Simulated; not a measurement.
# What Sr2C (model cell, started as cuprite) distorts into

Which phase does Sr2C (model cell, started as cuprite) fall into along its unstable mode, and how much energy does it gain?

Program: an electronic-structure code. Level of theory: DFT PBE, scalar-relativistic, plane waves, PAW. Results are calculated unless marked as measured.

The structure was built from a prototype and need not be the compound's stable phase.

## (1) Set-up

The structure is cubic, space group Pn-3m (No. 224). Conventional cell: a = 5.991 Å, b = 5.991 Å, c = 5.991 Å, α = 90.00°, β = 90.00°, γ = 90.00°. C has 4 Sr at 2.59 Å nearest. Nearest to Sr lie 2 C at 2.59 Å. Farther neighbours are not listed.

## (2) Modes at Γ

The cell comes from relaxations at this level that are not shown. The zone centre is the only wavevector solved here; it holds the modes that light can see, as far as symmetry allows. No field response is asked, since the mesh shows no gap.

Contents of input.yaml:

```yaml
crystal:
  lattice:
    - [5.9912354486, 0.0, 0.0]
    - [0.0, 5.9912354486, 0.0]
    - [0.0, 0.0, 5.9912354486]
  atoms:
    - { symbol: C, position: [0.0, 0.0, 0.0] }
    - { symbol: C, position: [0.5, 0.5, 0.5] }
    - { symbol: Sr, position: [0.25, 0.25, 0.25] }
    - { symbol: Sr, position: [0.75, 0.75, 0.25] }
    - { symbol: Sr, position: [0.75, 0.25, 0.75] }
    - { symbol: Sr, position: [0.25, 0.75, 0.75] }
kpoints:
  mp_grid: { grid: [6, 6, 6] }
hamiltonian:
  xc: pbe
scf:
  occupations: { method: methfessel_paxton, width: 0.15 }
output:
  eigenvalues: true
phonons:
  method: dfpt
```

Launch:

```console
> dft run input.yaml --threads 8 --pin off --max-ram 14336MiB --backend cpu --events-out ev --progress --plain --runs-dir out
```

Numbers of over 12 decimals in the logs are rounded to 6 here.

Log:

```text
Engine: dft, aarch64-unknown-linux-gnu
Pseudopotentials: kind: paw
Pseudopotential: C, paw, valence charge 4, recommended cutoff 420 eV (normal), C.paw
Pseudopotential: Sr, paw, valence charge 10, recommended cutoff 420 eV (normal), Sr.paw
Functional definition: PBE
  parameter kappa = 0.804
  parameter beta = 0.066725
  exchange = pbe_x(kappa = kappa, mu = beta*pi^2/3)
  correlation = pbe_c(beta = beta)
Crystal: 6 atoms, lattice volume = 215.055 Å³
Basis set: ecut = 420 eV, 4169 PW (Γ), exchange–correlation on 96×96×96 points (8 copies of the dense FFT grid, shifted against one another)
Bands: 30, of which v1, the nominal top of the filled ones, is band 24 counted from 1 (23 counted from 0)
Symmetry: 48 space group operations
k-points: 68 of 216 (irreducible under 2 space group operations, time reversal used)
Non-local potential: C, projectors of the file, l = 0: 2, l = 1: 2, l = 2: 1
Non-local potential: Sr, projectors of the file, l = 0: 3, l = 1: 2, l = 2: 2
PAW form: soft (Blöchl's): semilocal exchange-correlation on the pseudo side does not see the compensation charge
PAW one-centre angular grid: C, 110 points (default); XC on 64 Gauss nodes
PAW one-centre angular grid: Sr, 110 points (default); XC on 64 Gauss nodes
Initial density: superposition of atomic densities (neutral atoms: chi_scale 0, normalization atom), corrected by the library's trained network
Initial wavefunctions: pseudopotential atomic-orbital guess
Functional: x = pbe(κ = 0.804, μ = 0.219515), c = pbe(β = 0.066725)
SCF iter   1: F=—  HF=-14673.558683 eV  |F-HF|=—  |Δ(HF+E_count)|=         —  Δρ=4.73e-3  dr2=1.40e-1  ethr=1.77e-3  ⟨swp⟩=10.5  Hψ=12377  notcnv=0
preconditioner: auto → Kerker (q_TF=auto, 2.125 Å⁻¹)  [metal: Δε(μ)=0.026 eV  Ē_g=3.913 eV  σ=0.150 eV  W_gap=0.15  n_scr=32 (ndim 8)  ℏωp=10.1 eV  f_vac=0.000  D(μ)=5.88/eV (n_scr^D=32)]
SCF iter   2: F=—  HF=-14673.543206 eV  |F-HF|=—  |Δ(HF+E_count)|=   1.55e-2  S|Δr|=    0.00e0  Δρ=1.62e-3  dr2=1.67e-2  ethr=2.92e-4  ⟨swp⟩=1.0  Hψ=2584  notcnv=0
SCF iter   3: F=—  HF=-14673.542076 eV  |F-HF|=—  |Δ(HF+E_count)|=   1.13e-3  S|Δr|=    0.00e0  Δρ=5.45e-4  dr2=1.52e-3  ethr=3.49e-5  ⟨swp⟩=2.1  Hψ=2357  notcnv=0
SCF iter   4: F=—  HF=-14673.542196 eV  |F-HF|=—  |Δ(HF+E_count)|=   1.21e-4  S|Δr|=    0.00e0  Δρ=2.36e-4  dr2=2.17e-4  ethr=3.17e-6  ⟨swp⟩=2.3  Hψ=2763  notcnv=0
SCF iter   5: F=—  HF=-14673.542216 eV  |F-HF|=—  |Δ(HF+E_count)|=   1.97e-5  S|Δr|=    0.00e0  Δρ=4.34e-5  dr2=4.45e-6  ethr=4.52e-7  ⟨swp⟩=2.1  Hψ=2643  notcnv=0
SCF iter   6: F=—  HF=-14673.542122 eV  |F-HF|=—  |Δ(HF+E_count)|=   9.38e-5  S|Δr|=    0.00e0  Δρ=9.14e-6  dr2=1.69e-7  ethr=9.27e-9  ⟨swp⟩=2.2  Hψ=3547  notcnv=0
SCF iter   7: F=—  HF=-14673.542122 eV  |F-HF|=—  |Δ(HF+E_count)|=   1.52e-7  S|Δr|=    0.00e0  Δρ=2.65e-6  dr2=1.61e-8  ethr=3.53e-10  ⟨swp⟩=2.3  Hψ=2983  notcnv=0
SCF iter   8: F=—  HF=-14673.542122 eV  |F-HF|=—  |Δ(HF+E_count)|=   4.54e-9  S|Δr|=    0.00e0  Δρ=6.70e-7  dr2=1.29e-9  ethr=3.36e-11  ⟨swp⟩=2.0  Hψ=2588  notcnv=0
SCF iter   9: F=—  HF=-14673.542122 eV  |F-HF|=—  |Δ(HF+E_count)|=  4.97e-10  S|Δr|=    0.00e0  Δρ=1.60e-7  dr2=1.05e-10  ethr=2.68e-12  ⟨swp⟩=2.7  Hψ=3461  notcnv=0
SCF iter  10: F=-14673.542122 eV  HF=-14673.542122 eV  |F-HF|=3.64e-12  |Δ(HF+E_count)|=  1.09e-11  S|Δr|=    0.00e0  Δρ=2.80e-8  dr2=2.02e-12  ethr=1.00e-12  ⟨swp⟩=8.7  Hψ=11150  notcnv=0
SCF 1 converged in 10 iterations: F = -14673.542122 eV  dr2 = 2.02e-12
  greatest PAW one-centre occupation: 0.987 electrons in one spin orbital (limit 2), on the Sr atom at site 3 (counted from 0), in its partial waves of l = 0
DFPT response loops at Γ: preconditioner auto → Kerker (q_TF=auto, 2.125 Å⁻¹) (partly filled bands, converged f_vac=0.000); β = 1.00, the filter's whole step (`scf.mixing.beta` (0.50) is not read by the response loops under this deck's `scf.mixing.preconditioner`; to damp them name `kerker` or `kerker_dos`, under which they read `scf.mixing.beta`, and type it under 1.00, their step now; both keys bind the ground state too); Broyden in place of MSR1
SCF converged after 10 iterations
Stability not checked: this state was not tested for a lower state beside it, because cold or Methfessel-Paxton smearing, or corrected tetrahedra, fill the levels in a way that the test cannot read (fill_not_monotonic; see scf.lower_state_search)
Free energy (F): -14673.542122 eV
Harris-Foulkes:  -14673.542122 eV  (|F-HF|=3.64e-12)
Internal energy: -14673.544829 eV  (E = F + TS)
E sigma→0 (E₀):  -14673.542799 eV
Entropy (-TS):   0.002706 eV (0.451 meV/atom)
Fermi energy:    5.274342 eV
--- Per-component energies (eV) ---
  E_band       = -492.210460
  E_kinetic    = 1139.055496
  E_local      = -3278.708844  (includes V_loc(G=0)·N_el)
  E_nonlocal   = 864.229955
  E_hartree    = 856.692712
  E_xc         = -782.223491
  E_vxc        = -757.564037  (∫ρ·V_xc dr)
  E_paw        = -10974.550974  (= ΣΔE_a)
  E_vpaw       = -172.608519  (= ΣTr[D̂ρ^β])
  E_aug_tail   = 0.000004  (compensation charges beyond the density's cutoff)
  E_ewald      = -2498.039687
  E_smearing   = 0.002706  (= −TS)
  E_closure    = 0.000000  (closes the sum)
  Σ components = -14673.542122   (vs F -14673.542122, Δ=0.00e0)
--- Band table (eV; the first three rows and the last of 68) ---
  k-point 0: bands = [... 20 lower, 3.6068, 3.6068, 5.7639, 5.7639, 5.7639, 6.2375, 6.2375, 6.7117, ... 2 higher]
  k-point 1: bands = [... 20 lower, 3.7188, 3.7188, 5.5182, 5.5182, 5.5679, 6.2730, 6.3974, 6.5436, ... 2 higher]
  k-point 2: bands = [... 20 lower, 4.0338, 4.0338, 5.0354, 5.0354, 5.3881, 5.8602, 6.3782, 6.7380, ... 2 higher]
  k-point 67: bands = [... 20 lower, 3.7012, 4.7986, 4.7986, 4.7986, 5.6495, 5.6495, 5.6495, 7.9783, ... 2 higher]
--- Phonons (Γ-DFPT): 2 representative perturbations + reference, on 68 of 216 k-points (Σ response iterations 7) ---
  k mesh reduced under 2 symmetry operations, with k and −k counted as one. Each operation leaves every solved perturbation unchanged. A smaller set is not used because it would not reduce the number of displacements times k-points to solve
  ASR residual: 6.591e-5 → 0.000e0 eV/Å²; symmetrization residual: 6.815e-7 eV/Å²
  ASR residual per site (eV/Å²): 2.59e-5 2.59e-5 6.59e-5 6.59e-5 6.59e-5 6.59e-5
  Γ frequencies (cm⁻¹): -91.88 -91.88 -91.88 0.00 0.00 0.00 66.67 66.67 66.67 106.25 106.25 148.88 288.52 288.52 288.52 319.98 319.98 319.98
  non-analytic LO–TO correction: not included (Born effective charges unavailable; polar crystals: no LO–TO splitting at Γ)
```

The job ended after 23 s (8 threads of Arm Neoverse V1, shared host; peak memory 1.8 GiB).

In the SCF lines HF is the Harris–Foulkes energy and dr2 the Hartree energy of the density residual, in eV; the loop may stop once dr2 is under the threshold and the program's other checks hold. Hψ counts applications of the Hamiltonian.

This step gave:

| Quantity | Value |
| --- | --- |
| volume per atom | 35.84 Å³ |
| gap on the k-mesh | 0 eV |
| sum-rule residual before enforcement | 6.59e-5 eV/Å² |
| point group | m-3m |
| highest optical mode at the zone centre (no LO-TO term) | 320.0 cm⁻¹ |
| lowest optical zone-centre mode | -91.88 cm⁻¹ |

Patterns of degenerate modes are one choice out of their space. The modes at Γ (shares of kinetic energy by element, %) (negative means imaginary):

| mode | frequency (cm⁻¹) | symmetry | C % | Sr % |
| --- | --- | --- | --- | --- |
| 1 | -91.9 | T1u | 22 | 78 |
| 2 | -91.9 | T1u | 22 | 78 |
| 3 | -91.9 | T1u | 22 | 78 |
| 4 | 0.0 | acoustic | 6 | 94 |
| 5 | 0.0 | acoustic | 6 | 94 |
| 6 | 0.0 | acoustic | 6 | 94 |
| 7 | 66.7 | T2u | 0 | 100 |
| 8 | 66.7 | T2u | 0 | 100 |
| 9 | 66.7 | T2u | 0 | 100 |
| 10 | 106.2 | Eu | 0 | 100 |
| 11 | 106.2 | Eu | 0 | 100 |
| 12 | 148.9 | A2u | 0 | 100 |
| 13 | 288.5 | T1u | 71 | 29 |
| 14 | 288.5 | T1u | 71 | 29 |
| 15 | 288.5 | T1u | 71 | 29 |
| 16 | 320.0 | T2g | 100 | 0 |
| 17 | 320.0 | T2g | 100 | 0 |
| 18 | 320.0 | T2g | 100 | 0 |

Displacements in mode 1 (-91.9 cm⁻¹), the largest set to 1:
```
C1   0.00  0.23 -1.00
C2   0.00  0.23 -1.00
Sr3 -0.26 -0.36  0.15
Sr4  0.42  0.33 -0.01
Sr5 -0.42  0.33 -0.01
Sr6  0.26 -0.36  0.15
```

Displacements in mode 17 (320.0 cm⁻¹), the largest set to 1:
```
C1   0.00 -0.28 -1.00
C2   0.00  0.28  1.00
Sr3  0.00  0.00  0.00
Sr4  0.00  0.00  0.00
Sr5  0.00  0.00  0.00
Sr6  0.00  0.00  0.00
```

Before it was imposed, the acoustic sum rule was missed by 6.6e-5 eV/Å². Small misses are needed for a sound result but don't prove that mesh and cutoff are converged. The lowest optical mode is imaginary, 91.9i cm⁻¹, so the energy falls along it.

## (3) The mode frozen in, largest atomic shift 0 Å

The mode followed lies at Γ with frequency 91.9i cm⁻¹ and is 3-fold degenerate, the softest among the wavevectors solved. At small amplitude the distorted cell has space group no. 102 by a symmetry search on the positions. The undistorted cell that holds it gives the zero of energy on the same k mesh.

input.yaml: that of step 2 with these lines changed.

```diff
@@ -19,4 +19,4 @@
 output:
+  forces: true
+  stress: true
   eigenvalues: true
-phonons:
-  method: dfpt
```

Log:

```text
[...]
Crystal: 6 atoms, lattice volume = 215.055 Å³
Basis set: ecut = 420 eV, 4169 PW (Γ), exchange–correlation on 90×90×90 points (8 copies of the dense FFT grid, shifted against one another)
Bands: 30, of which v1, the nominal top of the filled ones, is band 24 counted from 1 (23 counted from 0)
Symmetry: 48 space group operations
[...]
k-points: 20 of 216
[...]
k-point 0: bands = [... 20 lower, 3.6068, 3.6068, 5.7639, 5.7639, 5.7639, 6.2375, 6.2375, 6.7117, ... 2 higher]
  k-point 1: bands = [... 20 lower, 3.7188, 3.7188, 5.5182, 5.5182, 5.5679, 6.2730, 6.3974, 6.5436, ... 2 higher]
  k-point 2: bands = [... 20 lower, 4.0338, 4.0338, 5.0354, 5.0354, 5.3881, 5.8602, 6.3782, 6.7380, ... 2 higher]
  k-point 19: bands = [... 20 lower, 3.7012, 4.7986, 4.7986, 4.7986, 5.6495, 5.6495, 5.6495, 7.9783, ... 2 higher]
[key lines of the parts left out:]
SCF converged after 7 iterations
Free energy (F): -14673.542122 eV
Fermi energy:    5.274339 eV
P = ⅓ Tr σ = -0.0031 GPa (-0.031 kbar)
```

The job ended after 1.7 s (8 threads; peak memory 0.66 GiB; 8.5 s of CPU time).

This step gave:

```
pressure                         : -0.003117 GPa
energy from the undistorted cell : 0 meV/atom
```

The run ends at a pressure of 0.00 GPa.

## (4) The mode frozen in, largest atomic shift 0.45 Å

The atoms are moved along the unstable eigenvector, the largest shift by 0.45 Å, with the cell fixed.

input.yaml, the sections that differ from step 3:

```yaml
crystal:
  lattice:
    - [5.9912354486, 0.0, 0.0]
    - [0.0, 5.9912354486, 0.0]
    - [0.0, 0.0, 5.9912354486]
  atoms:
    - { symbol: C, position: [0.0751097172, 0.0, 0.0] }
    - { symbol: C, position: [0.5751097172, 0.5, 0.5] }
    - { symbol: Sr, position: [0.2448519584, 0.2758058474, 0.2758058474] }
    - { symbol: Sr, position: [0.7448519584, 0.7758058474, 0.2241941526] }
    - { symbol: Sr, position: [0.7448519584, 0.2241941526, 0.7758058474] }
    - { symbol: Sr, position: [0.2448519584, 0.7241941526, 0.7241941526] }
# kpoints, hamiltonian, scf, output: as in step 3
```

Log:

```text
[...]
Crystal: 6 atoms, lattice volume = 215.055 Å³
Basis set: ecut = 420 eV, 4169 PW (Γ), exchange–correlation on 90×90×90 points (8 copies of the dense FFT grid, shifted against one another)
Bands: 30, of which v1, the nominal top of the filled ones, is band 24 counted from 1 (23 counted from 0)
Symmetry: 8 space group operations
[...]
k-points: 40 of 216 (time reversal used)
[...]
k-point 0: bands = [... 20 lower, 3.7562, 3.9096, 5.0588, 5.4016, 5.4016, 6.3158, 6.5178, 6.8931, ... 2 higher]
  k-point 1: bands = [... 20 lower, 3.8821, 4.0803, 4.8410, 5.2898, 5.5549, 6.4802, 6.5821, 6.6689, ... 2 higher]
  k-point 2: bands = [... 20 lower, 4.2014, 4.2878, 4.5780, 5.0229, 5.6848, 6.1683, 6.6437, 6.6866, ... 2 higher]
  k-point 39: bands = [... 20 lower, 3.8736, 4.5545, 4.7133, 4.7133, 5.7612, 5.7612, 6.0168, 7.3591, ... 2 higher]
[key lines of the parts left out:]
SCF converged after 7 iterations
Free energy (F): -14673.683293 eV
Fermi energy:    5.287682 eV
P = ⅓ Tr σ = -1.0760 GPa (-10.760 kbar)
```

Run time: 3 s. Hardware: 8 threads; peak memory 0.65 GiB.

Numbers from this step:

```
pressure                         : -1.076 GPa
energy from the undistorted cell : -23.90 meV/atom
```

The energy, extrapolated to zero smearing, is -23.90 meV/atom against the undistorted cell.

The run ends at a pressure of -1.08 GPa, with forces up to 0.28 eV/Å.

## (5) Energy along the mode, all amplitudes (two of the runs are shown above)

An imaginary frequency means negative curvature, so the energy should fall and then rise again as anharmonic terms take over.

This step gave:

```yaml
depth_at_the_lowest_point_sampled: 23.90 meV/atom
largest_atomic_shift_at_that_point: 0.45 Å
```

Table of energy from the parent by largest atomic shift:

| largest atomic shift (Å) | energy from the parent (meV/atom) |
| --- | --- |
| 0.000 | 0 |
| 0.040 | -0.462 |
| 0.080 | -1.81 |
| 0.140 | -5.17 |
| 0.220 | -11.1 |
| 0.320 | -18.2 |
| 0.450 | -23.9 |
| 0.600 | -21.9 |

Displacement at unit largest shift by atom:

```
atom  x (Å)  y (Å)  z (Å)  size
  C1   1.00   0.00   0.00  1.00
  C2   1.00   0.00   0.00  1.00
 Sr3  -0.07   0.34   0.34  0.49
 Sr4  -0.07   0.34  -0.34  0.49
 Sr5  -0.07  -0.34   0.34  0.49
 Sr6  -0.07  -0.34  -0.34  0.49
```

The lowest of the steps tried is at 0.45 Å, 23.9 meV/atom below the parent; the bottom of the well need not coincide with a step.

(Continued in part 2 of 3.)

[Logs are printed without paths, hosts, clocks, repeated set-up lines and the standing remarks that a program may print on its own settings, such as how far it seeks lower states.]

[Hosts, paths, dates, database ids (printed as entryN), source tags and the programs' standing remarks are cut or masked in the printed files.]
